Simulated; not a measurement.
# Te on Y(0001): change of the work function, part 5 of 5

How does Te on the hcp site change the work function of Y(0001) as the layer fills?

Plane-wave DFT, PBE, built-in PAW.

So far, work function, upper face (eV): step 2 (the clean slab) 3.35; step 5 (adsorbate added, k-mesh 5×5×1, coverage 0.5 ML) 4.72; step 6 (adsorbate added, k-mesh 10×10×1, coverage 1 ML) 4.98; step 8 (the slab at 0.25 ML, atoms frozen) 4.11; step 9 (the substrate of the 0.25 ML cell alone) 3.35.

## 10. The adsorbate layer of the 0.25 ML cell alone

System of this step: Te/Y(0001), adsorbate layer alone, atoms held. The cell holds 1 atom: 1 Te. Its edges and angles: a = 7.300 Å, b = 7.300 Å, c = 29.256 Å, α = 90.0°, β = 90.0°, γ = 60.0°. Vacuum lies along c.

The third part; a free layer of atoms may carry a moment, so spin is on.

input.yaml

```yaml
crystal:
  lattice:
    - [7.3, 0.0, 0.0]
    - [3.65, 6.3219854476, 0.0]
    - [0.0, 0.0, 29.2557153548]
  atoms:
    - { symbol: Te, position: [0.3333333333, 0.3333333333, 0.6763048738], spin: 1.0 }
magnetization:
  spin_polarized: true
kpoints:
  mp_grid: { grid: [5, 5, 1] }
hamiltonian:
  xc: pbe
scf:
  occupations: { method: fermi_dirac, width: 0.1 }
  convergence: { dr2_threshold: 1.0e-08 }
efield:
  axis: 3
  dipole_correction: true
  ramp_position: 0.97
  ramp_width: 0.06
output:
  write_potential: true
  write_density: true
  volumetric_format: npy
```

Launch:

```bash
$ dft run input.yaml --threads 4 --pin off --max-ram 12288MiB --backend cpu --events-out ev --progress --plain --runs-dir out
```

Numbers of over 12 decimals in the logs are rounded to 6 here.

The log of the run:

```text
[...]
Crystal: 1 atoms, lattice volume = 1350.166 Å³
Basis set: ecut = 420 eV, 26329 PW (Γ)
Bands: 13, of which v1, the nominal top of the filled ones, is band 8 counted from 1 (7 counted from 0)
Symmetry: 12 space group operations
k-points: 5 of 25
[...]
Starting moments: Σ|m| = 1 μB on 1 of 1 site
[...]
SCF iter   2: F=—  HF=-6977.479326 eV  |F-HF|=—  |Δ(HF+E_count)|=   2.66e-1  Δρ=1.22e-3 (↑1.22e-3 ↓1.14e-3)  dr2=3.91e-4  dr2_m=1.72e-2  M=1.999 μB ∫|m|=1.999 μB  β_m=1.00  ethr=3.94e-7  p=0.000 e·Å  D=2.79e-7 V/Å  ΔV_dip=-0.00 eV  dr2_dipole=1.91e-12  V_vac-E_F(+/−)=5.50/5.50 eV  ⟨swp⟩=4.7  Hψ=392  notcnv=0  κ⁻¹=1.0e0(r=1)
[...]
spin=Collinear: Resta preconditioning applied to the charge; magnetization (m = ρ↑ − ρ↓) channel mixes plain (no charge-response kernel on spin).
SCF iter   3: F=—  HF=-6977.585694 eV  |F-HF|=—  |Δ(HF+E_count)|=   1.06e-1  Δρ=1.52e-4 (↑1.52e-4 ↓9.52e-5)  dr2=9.46e-4  dr2_m=1.20e-4  M=2.000 μB ∫|m|=2.000 μB  β_m=1.00  ethr=3.94e-7  p=0.000 e·Å  D=1.30e-7 V/Å  ΔV_dip=-0.00 eV  dr2_dipole=1.31e-12  V_vac-E_F(+/−)=5.32/5.32 eV  ⟨swp⟩=3.5  Hψ=326  notcnv=0  κ⁻¹=6.3e-2(r=2)
[...]
SCF iter  19: F=—  HF=-6977.647002 eV  |F-HF|=—  |Δ(HF+E_count)|=   4.39e-3  Δρ=8.31e-4 (↑1.35e-4 ↓8.31e-4)  dr2=1.90e-2  dr2_m=1.51e-3  M=2.000 μB ∫|m|=2.000 μB  β_m=1.20  ethr=3.94e-7  p=-0.000 e·Å  D=-2.02e-7 V/Å  ΔV_dip=0.00 eV  dr2_dipole=4.36e-13  V_vac-E_F(+/−)=5.18/5.18 eV  ⟨swp⟩=4.0  Hψ=353  notcnv=0
[...]
spin-set hold released at iteration 19 (site moments' squared step at or under half its running peak, from the soft ceiling on): the magnetisation degrees of freedom join the quasi-Newton model from the next iteration; the mixer history was flushed
SCF iter  20: F=—  HF=-6977.654558 eV  |F-HF|=—  |Δ(HF+E_count)|=   7.56e-3  Δρ=9.81e-4 (↑2.83e-4 ↓9.81e-4)  dr2=3.30e-2  dr2_m=1.51e-3  M=2.000 μB ∫|m|=2.000 μB  β_m=1.20  ethr=3.94e-7  p=-0.000 e·Å  D=-2.88e-7 V/Å  ΔV_dip=0.00 eV  dr2_dipole=1.23e-11  V_vac-E_F(+/−)=5.19/5.19 eV  ⟨swp⟩=3.5  Hψ=305  notcnv=0
density mixer auto → broyden: gapped, with many states about μ (density of states about μ 1.57 of a free-electron gas's, 54 screened modes)
SCF iter  21: F=—  HF=-6977.682275 eV  |F-HF|=—  |Δ(HF+E_count)|=   2.77e-2  Δρ=2.01e-3 (↑7.90e-4 ↓2.01e-3)  dr2=1.58e-1  dr2_m=5.30e-3  M=2.000 μB ∫|m|=2.000 μB  β_m=1.20  ethr=3.94e-7  p=0.000 e·Å  D=7.91e-7 V/Å  ΔV_dip=-0.00 eV  dr2_dipole=1.52e-11  V_vac-E_F(+/−)=5.21/5.21 eV  ⟨swp⟩=4.5  Hψ=396  notcnv=0
[...]
SCF iter  31: F=-6977.650488 eV  HF=-6977.650488 eV  |F-HF|=1.76e-10  |Δ(HF+E_count)|=   5.70e-8  Δρ=1.71e-7 (↑7.13e-8 ↓1.71e-7)  dr2=7.75e-10  dr2_m=9.05e-11  M=2.000 μB ∫|m|=2.000 μB  ethr=6.25e-11  p=-0.000 e·Å  D=-6.38e-7 V/Å  ΔV_dip=0.00 eV  dr2_dipole=5.09e-16  V_vac-E_F(+/−)=5.27/5.27 eV  ⟨swp⟩=5.9  Hψ=659  notcnv=0
SCF 1 converged in 31 iterations: F = -6977.650488 eV  dr2 = 7.75e-10
[...]
at 1 of the mixer's solves, the last at iteration 20, it left a direction of its history that read negative out of its fit and stepped the other way along it
[...]
this state was not tested for a lower state beside it, because the mixer in use, unlike msr1, does not test its closes by its own steps (another_mixer; see scf.mixing.algorithm and scf.lower_state_search)
SCF converged after 31 iterations
Magnetization: 2.0000 μB (9.0000 up, 7.0000 down)
Absolute magnetization: 2.0045 μB (∫|ρ↑−ρ↓|, with the PAW one-centre terms)
[...]
Per-site moments (μB) at R_I (Å): [(1.990917, 3.011250)]
Free energy (F): -6977.650488 eV
[...]
Internal energy: -6977.460539 eV  (E = F + TS)
E sigma→0 (E₀):  -6977.555514 eV
Entropy (-TS):   -0.189949 eV (-189.949 meV/atom)
Fermi energy:    -4.935499 eV
Dipole field:    D = -0.000001 V/Å  (p = -0.000005 e·Å, saw-weighted, corrected)
Work function:   Φ+ = 5.2721 eV   Φ− = 5.2721 eV
[...]
--- Band table (eV; the first three rows and the last of 10) ---
  k-point 0 ↑: bands = [... 4 lower, -41.2994, -15.2693, -6.1463, -6.1069, -6.1069, -0.9030, 0.1461, 0.3448, ... 1 higher]
  k-point 1 ↑: bands = [... 4 lower, -41.2994, -15.2690, -6.1440, -6.1235, -6.1108, -0.7000, 0.2612, 0.4975, ... 1 higher]
  k-point 2 ↑: bands = [... 4 lower, -41.2994, -15.2685, -6.1498, -6.1404, -6.1172, -0.1841, 0.5716, 0.6286, ... 1 higher]
  k-point 4 ↓: bands = [... 4 lower, -41.1096, -14.0376, -4.8963, -4.8666, -4.8588, 0.5402, 0.7812, 1.0432, ... 1 higher]
```

Run time: 18 s. Hardware: 4 threads of Arm Neoverse V1, shared host; peak memory 1.3 GiB; 68 s of CPU time.

This step gave:

- energy at zero smearing: -6977.5555 eV
- total moment: 2.000 μB
- site moments: 1.991 μB
- work function, upper face: 5.272 eV
- dipole along the normal: -4.67e-6 e·Å

Site moment by atom:

```
atom  site moment (μB)
 Te1              1.99
```

The free layer carries a moment of 2.0 μB a cell.

## 11. Density difference at 0.25 ML

This step: plane-wave DFT, PBE, built-in PAW; density difference on adsorption.

The densities of the parts are taken from that of the whole and averaged over planes; the first moment of what is left gives the step in the potential.

This step gave:

```yaml
largest_charge_moved: -0.002262 e/Å²
potential_step_from_the_moved_charge: 0.7530 eV
```

The electron density difference oscillates, so the rows of the table below give means over windows of 1 Å about each position, cut where the curve ends. Its maxima inside the range that stand out by 2 % of the span (Å: e/Å³): 12.0: 1.5e-4, 14.6: 2.4e-4, 17.6: 0.00302, 18.9: 0.00200, 20.5: 0.00133. Its minima: 12.9: -2.6e-4, 16.5: -0.00156, 18.1: -0.00476, 19.9: 1.0e-4.

Planar mean, whole system less its parts. Table of electron density difference by z; means over each step:

z (Å), electron density difference (e/Å³) and a bar from the least value:
```
        5    0.00000 ##################
        6    0.00000 ##################
        7    0.00000 ##################
        8    0.00000 ##################
        9   -0.00005 ##################
       10    0.00008 ###################
       11    0.00000 ##################
       12    0.00006 ###################
       13   -0.00016 #################
       14    0.00018 ####################
       15    0.00006 ###################
       16   -0.00092 #########
       17    0.00037 ######################
       18   -0.00179 
       19    0.00113 ##############################
       20    0.00057 ########################
       21    0.00053 ########################
       22   -0.00005 ##################
       23   -0.00001 ##################
       24    0.00000 ##################
       25    0.00000 ##################
```

The electrons moved below z oscillates, so the rows of the table below give means over windows of 1 Å about each position, cut where the curve ends. Its maxima inside the range that stand out by 2 % of the span (Å: e/Å²): 12.3: 1.1e-4, 15.1: 2.1e-4, 17.7: 1.7e-4, 21.4: 6.7e-5. Its minima: 9.2: -4.8e-5, 13.3: -7.3e-5, 17.0: -0.00124, 18.6: -0.00226.

Planar mean, whole system less its parts. Electrons moved below z against z; means over each step:

```csv
z (Å),electrons moved below z (e/Å²)
4,3.5e-8
5,2.7e-7
6,1.3e-6
7,3.6e-6
8,3.6e-6
9,-2.5e-5
10,7.4e-6
11,3.7e-5
12,7.6e-5
13,-1.8e-5
14,2.4e-5
15,1.8e-4
16,-2.3e-4
17,-9.6e-4
18,-9.2e-4
19,-0.00159
20,-7.6e-4
21,-3.6e-5
22,3.7e-5
23,7.0e-6
24,1.0e-6
25,1.7e-7
```

## 12. A changed input

This step: plane-wave DFT, PBE, built-in PAW.

System of this step: Te/Y(0001). The cell holds 5 atoms: 4 Y and 1 Te. Its edges and angles: a = 3.650 Å, b = 3.650 Å, c = 29.256 Å, α = 90.0°, β = 90.0°, γ = 60.0°. Vacuum lies along c.

An input spoilt on purpose, to show how the run answers: it repeats the earlier run at 1 ML with efield.amplitude to 0 and efield.dipole_correction from true to false, and scf.max_iter set to 50.

input.yaml

```yaml
crystal:
  lattice:
    - [3.65, 0.0, 0.0]
    - [1.825, 3.1609927238, 0.0]
    - [0.0, 0.0, 29.2557153548]
  atoms:
    - { symbol: "Y", position: [0.6666666667, 0.6666666667, 0.3076321974] }
    - { symbol: "Y", position: [0.0, 0.0, 0.4056327065] }
    - { symbol: "Y", position: [0.6666666667, 0.6666666667, 0.5045395522] }
    - { symbol: "Y", position: [0.0, 0.0, 0.5992569962] }
    - { symbol: Te, position: [0.6666666667, 0.6666666667, 0.6923678026] }
kpoints:
  mp_grid: { grid: [10, 10, 1] }
hamiltonian:
  xc: pbe
scf:
  occupations: { method: fermi_dirac, width: 0.1 }
  convergence: { dr2_threshold: 1.0e-08 }
  max_iter: 50
efield:
  axis: 3
  dipole_correction: false
  ramp_position: 0.97
  ramp_width: 0.06
  amplitude: 0
relax:
  f_tol: 0.02
  max_steps: 60
  constraints: [{ sites: [0, 1] }]
output:
  bader: true
  write_potential: true
  write_density: true
  volumetric_format: npy
```

The log of the run:

```text
Error: invalid value for `efield.amplitude`: is zero with dipole_correction: false — the section would apply nothing; set a non-zero amplitude, enable dipole_correction, or remove the block
```

Elapsed: 0.03 s, on 4 threads; peak memory 0.031 GiB.

The run ended with an error.

The program's message: “Error: invalid value for `efield.amplitude`: is zero with dipole_correction: false — the section would apply nothing; set a non-zero amplitude, enable dipole_correction, or remove the block”

The fault put into the input: a field block that applies nothing.

## 13. A changed input

System of this step: Y(0001). The cell holds 4 atoms: 4 Y. Its edges and angles: a = 3.650 Å, b = 3.650 Å, c = 26.601 Å, α = 90.0°, β = 90.0°, γ = 60.0°. Vacuum lies along c.

Another changed input: it repeats the earlier run at 0 ML with basis.ecutwfc to 300 eV.

input.yaml

```yaml
crystal:
  lattice:
    - [3.65, 0.0, 0.0]
    - [1.825, 3.1609927238, 0.0]
    - [0.0, 0.0, 26.601225]
  atoms:
    - { symbol: "Y", position: [0.6666666667, 0.6666666667, 0.3383302837] }
    - { symbol: "Y", position: [0.0, 0.0, 0.4461100946] }
    - { symbol: "Y", position: [0.6666666667, 0.6666666667, 0.5538899054] }
    - { symbol: "Y", position: [0.0, 0.0, 0.6616697163] }
kpoints:
  mp_grid: { grid: [10, 10, 1] }
hamiltonian:
  xc: pbe
scf:
  occupations: { method: fermi_dirac, width: 0.1 }
  convergence: { dr2_threshold: 1.0e-08 }
efield:
  axis: 3
  dipole_correction: true
  ramp_position: 0.97
  ramp_width: 0.06
relax:
  f_tol: 0.02
  max_steps: 60
  constraints: [{ sites: [0, 1] }]
output:
  write_potential: true
  write_density: true
  volumetric_format: npy
basis:
  ecutwfc: "300 eV"
```

The log of the run:

```text
Warning: basis.ecutwfc = 300 eV is below the records' recommended 420 eV, and the density's cutoff is lower with it unless basis.ecutrho_ratio is high enough to keep the records' density cutoff: compare with a run at a higher cutoff
[...]
Crystal: 4 atoms, lattice volume = 306.915 Å³
Basis set: ecut = 300 eV, 3615 PW (Γ), exchange–correlation on 48×48×320 points (8 copies of the dense FFT grid, shifted against one another)
Bands: 27, of which v1, the nominal top of the filled ones, is band 22 counted from 1 (21 counted from 0)
Symmetry: 6 space group operations
k-points: 14 of 100 (time reversal used)
[...]
SCF iter   1: F=—  HF=-15393.361634 eV  |F-HF|=—  |Δ(HF+E_count)|=         —  Δρ=3.01e-3  dr2=7.16e-1  ethr=1.77e-3  p=0.000 e·Å  D=1.84e-14 V/Å  ΔV_dip=-0.00 eV  dr2_dipole=4.81e-7  V_vac-E_F(+/−)=2.98/2.98 eV  ⟨swp⟩=6.5  Hψ=3512  notcnv=0
[...]
SCF iter   9: F=-15393.343659 eV  HF=-15393.343659 eV  |F-HF|=5.15e-9  |Δ(HF+E_count)|=   2.82e-8  Δρ=8.79e-7  dr2=6.72e-9  ethr=2.27e-11  p=-0.000 e·Å  D=-2.29e-8 V/Å  ΔV_dip=0.00 eV  dr2_dipole=5.78e-13  V_vac-E_F(+/−)=3.37/3.37 eV  ⟨swp⟩=8.6  Hψ=2633  notcnv=0
SCF 1 converged in 9 iterations: F = -15393.343659 eV  dr2 = 6.72e-9
[...]
relax step   1: F+E_penalty+E_count = -15393.34365910 eV  Δ(F+E_penalty+E_count) = +0.000e0 eV  max|allowed force component| = 2.102e-1 eV/Å  Δτ_max = 0.0000 Å  (9 SCF iters, accepted)
Bands: 32, of which v1, the nominal top of the filled ones, is band 22 counted from 1 (21 counted from 0)
[...]
SCF iter   9: F=-15393.353001 eV  HF=-15393.353001 eV  |F-HF|=2.05e-9  |Δ(HF+E_count)|=   2.00e-8  Δρ=6.46e-7  dr2=3.38e-9  ethr=3.54e-12  p=0.001 e·Å  D=5.00e-4 V/Å  ΔV_dip=-0.01 eV  dr2_dipole=6.30e-11  V_vac-E_F(+/−)=3.35/3.37 eV  ⟨swp⟩=6.8  Hψ=2637  notcnv=0
SCF 2 converged in 9 iterations: F = -15393.353001 eV  dr2 = 3.38e-9
relax step   2: F+E_penalty+E_count = -15393.35300115 eV  Δ(F+E_penalty+E_count) = -9.342e-3 eV  max|allowed force component| = 4.916e-3 eV/Å  Δτ_max = 0.0701 Å  (9 SCF iters, accepted)
[...]
SCF converged after 9 iterations
Free energy (F): -15393.353001 eV
[...]
Internal energy: -15393.050522 eV  (E = F + TS)
E sigma→0 (E₀):  -15393.201761 eV
Entropy (-TS):   -0.302480 eV (-75.620 meV/atom)
Fermi energy:    2.220594 eV
Dipole field:    D = 0.000509 V/Å  (p = 0.000863 e·Å, saw-weighted, corrected)
Work function:   Φ+ = 3.3526 eV   Φ− = 3.3661 eV
[...]
--- Forces (eV/Å), atoms counted from 1 ---
  atom   1  Y      0.00000000     0.00000000     0.18034160
  atom   2  Y      0.00000000    -0.00000000    -0.17607661
  atom   3  Y      0.00000000     0.00000000    -0.00491574
  atom   4  Y     -0.00000000    -0.00000000     0.00063088
  max |Σ_I F_I| component: 1.99e-5 eV/Å
--- Band table (eV; the first three rows and the last of 14) ---
  k-point 0: bands = [... 18 lower, -0.6471, 0.1577, 2.3811, 2.4145, 2.9753, 3.3981, 3.7551, 3.7551, ... 6 higher]
  k-point 1: bands = [... 18 lower, -0.4526, 0.3546, 2.3766, 2.4473, 2.7890, 3.3182, 3.5088, 3.5198, ... 6 higher]
  k-point 2: bands = [... 18 lower, 0.0612, 0.8580, 2.2451, 2.3731, 2.4648, 2.9262, 2.9962, 3.3174, ... 6 higher]
  k-point 13: bands = [... 18 lower, 1.5486, 1.8114, 1.8549, 2.0620, 2.2540, 2.5348, 2.6401, 2.7883, ... 6 higher]
--- Relaxed structure (2 steps of the walk, 2 accepted, 0 SCFs on fresh bases) ---
  F+E_penalty+E_count = -15393.35300115 eV   max|allowed force component| = 4.916e-3 eV/Å
  atoms:
    - { symbol: Y, position: [0.666667, 0.666667, 0.3383302837] }
    - { symbol: Y, position: [0.0, 0.0, 0.4461100946] }
    - { symbol: Y, position: [0.666667, 0.666667, 0.554875] }
    - { symbol: Y, position: [0, 0, 0.659035] }
```

Run time: 5 s. Hardware: 4 threads; peak memory 0.47 GiB; 19 s of CPU time.

```csv
quantity,this run,earlier run,difference
"work function, upper face (eV)",3.353,3.352,9.2e-5
dipole along the normal (e·Å),8.63e-4,8.53e-4,1.0e-5
```

Nothing in the table moves by 0.01 in its unit (for the dipole 0.5 % and 5e-5 e·Å).

The change did no harm here.

## 14. Outcome

| Quantity | Value |
| --- | --- |
| work function of the clean face | 3.35 eV |
| work function at 0.11 ML | 3.72 eV |
| work function at 0.25 ML | 4.11 eV |
| work function at 0.5 ML | 4.72 eV |
| work function at 1 ML | 4.98 eV |
| dipole per adsorbate at 0.11 ML, positive end outwards | -1.00 D |
| step of the potential from the moved charge at 0.25 ML, upper less lower side, atoms held | 0.753 eV |

**Reading.** Te raises the work function of Y(0001) at the lowest coverage, by 0.36 eV: the adsorbate layer has its negative end outwards. The dipole per adsorbate falls from 1.00 to 0.50 D as the layer fills. Neighbouring dipoles depolarise each other, and heights and bonding change with coverage too. The slab has 4 layers, at the tabulated experimental lattice constant, one starting site was run, and quantum-size effects of a slab this thin can reach one or two tenths of an eV.

[Logs are printed without paths, hosts, clocks, repeated set-up lines and the standing remarks that a program may print on its own settings, such as how far it seeks lower states.]

[Hosts, paths, dates, database ids (printed as entryN), source tags and the programs' standing remarks are cut or masked in the printed files.]

[Maps of the electrostatic potential energy from the program leave out the sawtooth potential of an applied field or a dipole correction, so their vacuum need not be flat; planar profiles and work functions include it.]
